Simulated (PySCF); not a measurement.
Gas-phase reaction: 4 HCl + 4 C3H4 (allene) → 4 C2H3Cl + C4H8 (trans-2-butene)

Energies from PySCF, thermal terms from the rigid-rotor harmonic-oscillator model, ideal gas at 1 bar. † marks an energy on the PBE0/def2-TZVP geometry and frequencies; other levels use their own. All species are closed-shell singlets.

HF/def2-TZVP† gives ΔH°(298 K) = -264 kJ.

Question: What do PBE0/def2-TZVP, PBE/def2-SVP, PBE0/def2-SVP† give?

Answer: PBE0/def2-TZVP: -333 kJ; PBE/def2-SVP: -334 kJ; PBE0/def2-SVP†: -353 kJ. For scale, ΔH°(298 K) is -264 kJ at this level, -313 kJ at ωB97M-V/def2-TZVP†, and runs from -426 to -218 kJ over the 19 levels computed.
